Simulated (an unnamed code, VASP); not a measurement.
## ZnTePtS2 (1T-PtSTe under honeycomb ZnS, AA) in two plane-wave programs

One calculation is typed for both programs; each brings its own data sets. How far apart do they land? Of the first pair: The structure shown is the start of the unnamed-code relaxation below; VASP solves that cell, so the two are compared at the walk's first step.

Program: the unnamed code. Level of theory: plane waves, with VASP 6.6.1 beside it; PBEsol with D3(BJ). Results are calculated unless marked as measured.

## (1) The starting structure

The cell holds 5 atoms: 1 Te, 1 Pt, 2 S and 1 Zn. Cell: a = 3.842 Å, b = 3.843 Å, c = 41.638 Å, α = 90.0°, β = 90.0°, γ = 120.0°. Vacuum lies along c.

## (2) the unnamed code: relaxation, PBEsol with D3(BJ)

The unnamed code runs on its default PAW (the set named soft_2) files.

The two programs are compared at the cell with which this relaxation starts, whose forces are those of its first step.

input.yaml

```yaml
crystal:
  lattice:
    - [3.8425, 0.0, 0.0]
    - [-1.92125, 3.327702614, 0.0]
    - [0.0, 0.0, 41.638276558]
  atoms:
    - { symbol: Te, position: [0.6666666667, 0.3333333333, 0.4358970039] }
    - { symbol: Pt, position: [0.0, 0.0, 0.4705730157] }
    - { symbol: S, position: [0.3333333333, 0.6666666667, 0.4920539046] }
    - { symbol: S, position: [0.6666666667, 0.3333333333, 0.5641029961] }
    - { symbol: Zn, position: [0.3333333333, 0.6666666667, 0.5641029961] }
  periodic: [true, true, false]
kpoints:
  mp_grid: { grid: [12, 12, 1] }
hamiltonian:
  xc: pbesol
  dispersion: d3bj
scf:
  occupations: { method: fermi_dirac, width: 0.05 }
  convergence: { dr2_threshold: 1.0e-09 }
relax:
  f_tol: 0.004
  max_steps: 90
  cell: {}
output:
  write_potential: true
  write_density: true
  volumetric_format: npy
```

The run is started by

```sh
$ dft run input.yaml --threads 4 --pin off --max-ram 6144MiB --backend cpu --events-out ev --progress --plain --runs-dir out
```

Numbers of over 12 decimals in the logs are rounded to 6 here.

Log:

```text
Warning: relax.cell: scf.convergence.dr2_threshold = 1e-9 eV is looser than the 2.12528352721e-10 eV advised for a relaxation that steers and ends on the stress (1e-10 eV for each atom of the cell: 5, times the square of relax.cell.stress_2d_tol = 0.05 N/m over 15.3 Å (the atoms' height at the walk's start and 5 Å past either face), 3.260e-2 GPa, over a crystal's default 0.05). What an SCF threshold leaves in a stress goes as its square root, and in the free energy as the threshold itself, and one threshold admits the most on a small cell: [figures from the program's tests cut] Set scf.convergence.dr2_threshold to 2.12528352721e-10 eV or tighter. [rest of the remark cut]
Engine: dft, aarch64-unknown-linux-gnu
Pseudopotentials: kind: paw
Pseudopotential: Te, paw, valence charge 16, recommended cutoff 420 eV (normal), Te.paw
Pseudopotential: Pt, paw, valence charge 18, recommended cutoff 420 eV (normal), Pt.paw
Pseudopotential: S, paw, valence charge 6, recommended cutoff 420 eV (normal), S.paw
Pseudopotential: Zn, paw, valence charge 12, recommended cutoff 420 eV (normal), Zn.paw
Functional definition: PBEsol
  exchange = pbesol_x
  correlation = pbesol_c
Crystal: 5 atoms, lattice volume = 532.416 Å³
Basis set: ecut = 420 eV, 10375 PW (Γ), exchange–correlation on 54×54×576 points (8 copies of the dense FFT grid, shifted against one another)
Bands: 35, of which v1, the nominal top of the filled ones, is band 29 counted from 1 (28 counted from 0)
Symmetry: 6 space group operations
Space group: P3m1 (ITA 156), of the structure as read, at distance tolerance 8.1e-5 Å
k-points: 19 of 144 (time reversal used)
Non-local potential: Te, projectors of the file, l = 0: 2, l = 1: 2, l = 2: 2, l = 3: 2
Non-local potential: Pt, projectors of the file, l = 0: 3, l = 1: 2, l = 2: 2, l = 3: 1
Non-local potential: S, projectors of the file, l = 0: 2, l = 1: 2, l = 2: 2
Non-local potential: Zn, projectors of the file, l = 0: 2, l = 1: 2, l = 2: 3, l = 3: 1
PAW form: soft (Blöchl's): semilocal exchange-correlation on the pseudo side does not see the compensation charge
PAW frozen core: Te, regenerated for the run's functional, and the local potential with it (the file was generated under x = pbe(κ = 0.804, μ = 0.219515), c = pbe(β = 0.066725))
PAW frozen core: Pt, regenerated for the run's functional, and the local potential with it (the file was generated under x = pbe(κ = 0.804, μ = 0.219515), c = pbe(β = 0.066725))
PAW frozen core: S, regenerated for the run's functional, and the local potential with it (the file was generated under x = pbe(κ = 0.804, μ = 0.219515), c = pbe(β = 0.066725))
PAW frozen core: Zn, regenerated for the run's functional, and the local potential with it (the file was generated under x = pbe(κ = 0.804, μ = 0.219515), c = pbe(β = 0.066725))
PAW one-centre angular grid: Te, 590 points (default); XC on 64 Gauss nodes
PAW one-centre angular grid: Pt, 590 points (default); XC on 64 Gauss nodes
PAW one-centre angular grid: S, 110 points (default); XC on 64 Gauss nodes
PAW one-centre angular grid: Zn, 590 points (default); XC on 64 Gauss nodes
Initial density: superposition of atomic densities (neutral atoms: chi_scale 0, normalization atom), corrected by the library's trained network
Initial wavefunctions: pseudopotential atomic-orbital guess
Functional: x = pbesol(κ = 0.804, μ = 0.123457), c = pbesol(β = 0.046)
SCF iter   1: F=—  HF=-24339.050990 eV  |F-HF|=—  |Δ(HF+E_count)|=         —  Δρ=2.11e-3  dr2=1.68e-1  ethr=1.77e-3  ⟨swp⟩=18.6  Hψ=5530  notcnv=0  defer=1
preconditioner: auto → LDOS  [insulator: Δε(μ)=0.209 eV  Ē_g=9.221 eV  σ=0.050 eV  W_gap=0.68  n_scr=24 (ndim 8)  ℏωp=10.2 eV  f_vac=0.772  D(μ)=0.32/eV (n_scr^D=4)  ε∞_Penn≈2.2  β→1.0]
SCF iter   2: F=—  HF=-24339.157730 eV  |F-HF|=—  |Δ(HF+E_count)|=   1.07e-1  Δρ=4.25e-3  dr2=2.04e0  ethr=2.89e-4  ⟨swp⟩=5.6  Hψ=1872  notcnv=0  defer=18  recentre
SCF iter   3: F=—  HF=-24339.035621 eV  |F-HF|=—  |Δ(HF+E_count)|=   1.22e-1  Δρ=1.02e-3  dr2=4.08e-2  ethr=2.89e-4  ⟨swp⟩=5.0  Hψ=1644  notcnv=0  defer=15
SCF iter   4: F=—  HF=-24339.031513 eV  |F-HF|=—  |Δ(HF+E_count)|=   4.11e-3  Δρ=5.59e-4  dr2=2.85e-3  ethr=7.04e-5  ⟨swp⟩=4.1  Hψ=1433  notcnv=0  defer=16
[...]
iter 1 solved again at ethr=4.70e-7 eV; its pass at ethr=3.10e-3 eV (dr2=2.73e-4 eV) is discarded
SCF iter   1: F=—  HF=-24339.420759 eV  |F-HF|=—  |Δ(HF+E_count)|=         —  Δρ=3.19e-5  dr2=9.75e-7  ethr=4.70e-7  ⟨swp⟩=5.3  Hψ=8332  notcnv=0
preconditioner: auto → LDOS  [insulator: Δε(μ)=0.117 eV  Ē_g=9.185 eV  σ=0.050 eV  W_gap=0.52  n_scr=24 (ndim 8)  ℏωp=10.4 eV  f_vac=0.772  D(μ)=1.07/eV (n_scr^D=8)  ε∞_Penn≈2.3  β→1.0]
SCF iter   2: F=—  HF=-24339.420866 eV  |F-HF|=—  |Δ(HF+E_count)|=   1.07e-4  Δρ=3.99e-5  dr2=7.88e-6  ethr=1.68e-9  ⟨swp⟩=4.4  Hψ=2076  notcnv=0
SCF iter   3: F=—  HF=-24339.420862 eV  |F-HF|=—  |Δ(HF+E_count)|=   3.55e-6  Δρ=9.75e-6  dr2=2.77e-7  ethr=1.68e-9  ⟨swp⟩=3.6  Hψ=1439  notcnv=0
SCF iter   4: F=—  HF=-24339.420864 eV  |F-HF|=—  |Δ(HF+E_count)|=   1.20e-6  Δρ=4.10e-6  dr2=8.02e-8  ethr=4.77e-10  ⟨swp⟩=2.8  Hψ=1249  notcnv=0
SCF iter   5: F=—  HF=-24339.420864 eV  |F-HF|=—  |Δ(HF+E_count)|=   1.52e-7  Δρ=1.40e-6  dr2=2.39e-8  ethr=1.38e-10  ⟨swp⟩=2.4  Hψ=1142  notcnv=0
iter 6 met the thresholds in force, and the SCF goes on: an eigenvalue changes by 1.42 meV, over its tolerance of 1.06 meV (output.eigenvalues, Limitations)
SCF iter   6: F=-24339.420864 eV  HF=-24339.420864 eV  |F-HF|=3.83e-8  |Δ(HF+E_count)|=   1.39e-8  Δρ=3.46e-7  dr2=4.51e-10  ethr=1.72e-12  ⟨swp⟩=15.7  Hψ=6750  notcnv=0
iter 7 met the thresholds in force, and the SCF goes on: an eigenvalue changes by 2.55 meV, over its tolerance of 1.01 meV (output.eigenvalues, Limitations)
SCF iter   7: F=-24339.420864 eV  HF=-24339.420864 eV  |F-HF|=1.10e-8  |Δ(HF+E_count)|=   2.77e-8  Δρ=9.65e-8  dr2=6.34e-11  ethr=1.00e-12  ⟨swp⟩=9.8  Hψ=5051  notcnv=0
Mixer restart at iter 7: flushing history
SCF iter   8: F=-24339.420864 eV  HF=-24339.420864 eV  |F-HF|=6.69e-10  |Δ(HF+E_count)|=   1.11e-8  Δρ=1.76e-7  dr2=4.60e-10  ethr=1.00e-12  ⟨swp⟩=10.4  Hψ=5286  notcnv=0
SCF 9 converged in 8 iterations: F = -24339.420864 eV  dr2 = 4.60e-10
relax step   9: F+E_penalty+E_count = -24339.42086377 eV  Δ(F+E_penalty+E_count) = +1.268e-3 eV  max|allowed force component| = 1.473e-3 eV/Å  Δτ_max = 0.0000 Å  P = +0.018 N/m  Ω = 509.604 Å³  fix = [c, alpha, beta]  reactions: c +0.000 N/m  stress off target by 1.76e-2 N/m on what of the cell is left free  SCF on the basis re-selected at this cell (its energy is not comparable with the rows above)  (8 SCF iters)
basis re-selected at this cell: Δ(F+E_penalty+E_count) = +1.268e-3 eV, ΔP = -0.002 N/m vs the last step (what re-selecting the basis moved, of the pressure what is left beyond the Pulay correction that the steps carried, after the strain that the cell walked since its last selection, with what the two solves' SCF thresholds leave and, on support functions, any second-order correction that the steps lacked; it is no m [...]
WARN: The output density's exchange-correlation potential varies sharply where the density is thin. Do not read a vacuum level from v_tot or v_xc, or from such a field of the output density. On a cell that repeats whose density bears no net charge and no dipole along the vacuum's axis use v_es (v_loc + v_h of the components); under efield.dipole_correction with no amplitude use v_es + v_field, which holds any externa [...]
SCF converged after 8 iterations
an eigenvalue changed by more than its tolerance at an iteration that met the thresholds in force, so the SCF went on 2 times, its first undamped step at iteration 7: the last check found none over its tolerance
Free energy (F): -24339.420864 eV
Harris-Foulkes:  -24339.420864 eV  (|F-HF|=6.69e-10)
Internal energy: -24339.411505 eV  (E = F + TS)
E sigma→0 (E₀):  -24339.416184 eV
Entropy (-TS):   -0.009359 eV (-1.872 meV/atom)
Fermi energy:    -5.285929 eV
--- Per-component energies (eV) ---
  E_band       = -1424.051905
  E_kinetic    = 1165.437834
  E_local      = -204227.071535  (includes V_loc(G=0)·N_el)
  E_nonlocal   = 565.778393
  E_hartree    = 101391.128125
  E_xc         = -712.609086
  E_vxc        = -635.083108  (∫ρ·V_xc dr)
  E_paw        = -16859.080611  (= ΣΔE_a)
  E_vpaw       = -1075.369009  (= ΣTr[D̂ρ^β])
  E_aug_tail   = -0.000356  (compensation charges beyond the density's cutoff)
  E_ewald      = 94336.762788
  E_disp       = -1.340108  (pairwise vdW)
  E_core_change = 1.583050  (= ΣΔE_core)
  E_smearing   = -0.009359  (= −TS)
  E_closure    = -0.000000  (closes the sum)
  Σ components = -24339.420864   (vs F -24339.420864, Δ=0.00e0)
--- Forces (eV/Å), atoms counted from 1 ---
  atom   1  Te     0.00000000     0.00000000    -0.00064333
  atom   2  Pt    -0.00000000    -0.00000000    -0.00081896
  atom   3  S     -0.00000000    -0.00000000     0.00147374
  atom   4  S      0.00000000     0.00000000     0.00039607
  atom   5  Zn     0.00000000    -0.00000000    -0.00040206
  max |Σ_I F_I| component: 5.46e-6 eV/Å
--- 2D stress c σ (N/m, compression-positive) ---
        0.017579      -0.000000       0.000000
       -0.000000       0.017579       0.000000
        0.000000       0.000000       0.000000
  P = ½ c Tr σ = 0.0176 N/m
--- Band table (eV; the first three rows and the last of 19) ---
  k-point 0: bands = [... 25 lower, -6.2814, -5.6719, -5.2403, -5.2403, -3.1436, -3.1436, -2.1410, -1.9019, ... 2 higher]
  k-point 1: bands = [... 25 lower, -6.3046, -5.7404, -5.4584, -5.3578, -3.7137, -3.2837, -1.9098, -1.4765, ... 2 higher]
  k-point 2: bands = [... 25 lower, -6.5474, -6.4424, -5.6554, -5.4679, -4.5582, -3.5342, -1.4570, -0.7915, ... 2 higher]
  k-point 18: bands = [... 25 lower, -7.9210, -7.6255, -7.2287, -5.9575, -5.4034, -3.8130, -0.9901, -0.0139, ... 2 higher]
  the weakly bound empty levels are not read free of the cell's end (no_gap_told)
--- Relaxed structure (8 steps of the walk, 7 accepted, 1 SCFs on fresh bases) ---
  F+E_penalty+E_count = -24339.42086377 eV   max|allowed force component| = 1.473e-3 eV/Å   (the final SCF, on the basis selected at the relaxed cell)
  cell:  # Å, volume = 509.6043 Å³
    - [3.759282, -3.0796960666133892e-18, 0]
    - [-1.879641, 3.255633, 0]
    - [0, 0, 41.638276558]
  atoms:
    - { symbol: Te, position: [0.666667, 0.333333, 0.435257] }
    - { symbol: Pt, position: [-4.297923017004299e-19, 0, 0.470216] }
    - { symbol: S, position: [0.333333, 0.666667, 0.497480] }
    - { symbol: S, position: [0.666667, 0.333333, 0.567986] }
    - { symbol: Zn, position: [0.333333, 0.666667, 0.555792] }
```

Elapsed: 1.9 min, on 4 threads of Arm Neoverse V1, shared host; peak memory 1 GiB.

## (3) VASP: single point, PBEsol with D3(BJ), start cell, pair 1

The same cell, functional, mesh and smearing now go to VASP, with its own data sets.

Lines of VASP's logs that name or quote its potential files are left out.

INCAR

```
SYSTEM = ZnTePtS2
PREC = Accurate
ENCUT = 400
EDIFF = 1E-06
NELM = 120
ISMEAR = -1
SIGMA = 0.05
LREAL = .FALSE.
ALGO = Normal
GGA = PS
IVDW = 12
NBANDS = 26
LASPH = .TRUE.
LORBIT = 11
LWAVE = .FALSE.
LCHARG = .FALSE.
ISIF = 2
LDIPOL = .TRUE.
IDIPOL = 3
DIPOL = 0.5 0.5 0.505
LVHAR = .TRUE.
GGA_COMPAT = .FALSE.
NELMDL = -8
KPAR = 2
```

POSCAR

```
ZnTePtS2
1.0
    3.8425000000      0.0000000000      0.0000000000
   -1.9212500000      3.3277030000      0.0000000000
    0.0000000000      0.0000000000     41.6382770000
Te Pt S Zn
1 1 2 1
Direct
    0.6666666166      0.3333332332      0.4358969993
    0.9999999499      0.9999998999      0.4705730019
    0.3333332833      0.6666665665      0.4920539099
    0.6666666166      0.3333332332      0.5641030007
    0.3333332833      0.6666665665      0.5641030007
```

KPOINTS

```
Automatic mesh
0
Gamma
12 12 1
0 0 0
```

PAW data sets: Te, Pt, S and Zn (PBE family, release 64).

The run is started by

```sh
$ mpirun -np 2 vasp_std
```

Log:

```text
[banner, memory and clock lines left out]
running    2 mpi-ranks, on    1 nodes
 distrk:  each k-point on    1 cores,    2 groups
 distr:  one band on    1 cores,    1 groups

 POSCAR found type information on POSCAR TePtS Zn
 POSCAR found :  4 types and       5 ions
|                                                                             |
|               ----> ADVICE to this user running VASP <----                  |
|                                                                             |
|     You enforced a specific xc type in the INCAR file but a different       |
|     [... a line on the potential file left out ...]
|     I HOPE YOU KNOW WHAT YOU ARE DOING!                                     |
|                                                                             |

 LDA part: xc-table for (Slater+PW92), standard interpolation
 POSCAR, INCAR and KPOINTS ok, starting setup
 FFT: planning ... GRIDC
 FFT: planning ... GRID_SOFT
 FFT: planning ... GRID
 WAVECAR not read
 entering main loop
       N       E                     dE             d eps       ncg     rms          rms(c)
DAV:   1     0.263961120560E+03    0.26396E+03   -0.12206E+04  1100   0.919E+02
DAV:   2     0.122857863118E+02   -0.25168E+03   -0.24523E+03  1472   0.207E+02
DAV:   3    -0.232658084227E+02   -0.35552E+02   -0.35348E+02  1262   0.843E+01
DAV:   4    -0.242392830906E+02   -0.97347E+00   -0.97031E+00  1304   0.161E+01
DAV:   5    -0.242631850560E+02   -0.23902E-01   -0.23877E-01  1376   0.244E+00
DAV:   6    -0.242636948306E+02   -0.50977E-03   -0.50956E-03  1310   0.327E-01
DAV:   7    -0.242637203839E+02   -0.25553E-04   -0.25551E-04  1442   0.681E-02
DAV:   8    -0.242637216854E+02   -0.13015E-05   -0.13019E-05  1056   0.128E-02    0.173E+01
DAV:   9    -0.226931931972E+02    0.15705E+01   -0.73359E+00  1258   0.347E+01    0.121E+01
DAV:  10    -0.226537297062E+02    0.39463E-01   -0.31967E+00  1098   0.132E+01    0.467E+00
DAV:  11    -0.225683893043E+02    0.85340E-01   -0.37584E-01  1164   0.897E+00    0.144E+00
DAV:  12    -0.225578299977E+02    0.10559E-01   -0.75565E-02  1330   0.269E+00    0.443E-01
DAV:  13    -0.225578324904E+02   -0.24928E-05   -0.12467E-02  1212   0.624E-01    0.376E-01
DAV:  14    -0.225578298250E+02    0.26655E-05   -0.13325E-03  1286   0.310E-01    0.240E-01
[...]
DAV:  20    -0.225579922567E+02   -0.88132E-04   -0.93270E-06  1056   0.105E-02    0.333E-03
DAV:  21    -0.225580574401E+02   -0.65183E-04   -0.41391E-06   908   0.657E-03    0.198E-03
DAV:  22    -0.225580777365E+02   -0.20296E-04   -0.64072E-07   920   0.383E-03    0.987E-04
DAV:  23    -0.225580902166E+02   -0.12480E-04   -0.27776E-07   796   0.190E-03    0.531E-04
DAV:  24    -0.225580983778E+02   -0.81612E-05   -0.13347E-07   864   0.162E-03    0.308E-04
DAV:  25    -0.225581011970E+02   -0.28191E-05   -0.43644E-08   850   0.787E-04    0.177E-04
DAV:  26    -0.225581037502E+02   -0.25533E-05   -0.46588E-08   822   0.617E-04    0.112E-04
DAV:  27    -0.225581043887E+02   -0.63849E-06   -0.82448E-09   804   0.370E-04
   1 F= -.23828090E+02 E0= -.23825048E+02  d E =-.608219E-02
```

[end of part 1 of 2]

[Lines on the potential files, build, host, timing and source positions are cut from VASP's logs without a mark.]

[Logs are printed without paths, hosts, clocks, repeated set-up lines and the standing remarks that a program may print on its own settings, such as how far it seeks lower states.]

[Hosts, paths, dates, database ids (printed as entryN), source tags and the programs' standing remarks are cut or masked in the printed files.]

[VASP runs that did not converge can be left out without a line of their own.]
